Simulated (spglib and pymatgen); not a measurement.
LiFeBr₄: monoclinic, a = 7.4710 Å, b = 6.9056 Å, c = 13.5840 Å, α = 90.00°, β = 92.83°, γ = 90.00°.

Problem. Give the spacings of the planes (302) and (110) and the angle between them.

Solution. d(302) = 2.299 Å, d(110) = 5.068 Å, angle between normals 50.3°; both lie in the zone [-2 2 3].

Problem. Give the spacings of the planes (3 -1 3) and (321) and the angle between them.

Solution. d(3 -1 3) = 2.040 Å, d(321) = 1.985 Å, angle between normals 54.9°; both lie in the zone [-7 6 9].

Problem. Compute d for (-1 2 2) and (2 1 -1) and their interplanar angle.

Solution. d(-1 2 2) = 2.867 Å, d(2 1 -1) = 3.223 Å, angle between normals 91.3°; both lie in the zone [-4 3 -5].

Structure: Materials Project mp-1211043, relaxed with DFT. Analysis: spglib and pymatgen, 0.01 Å.
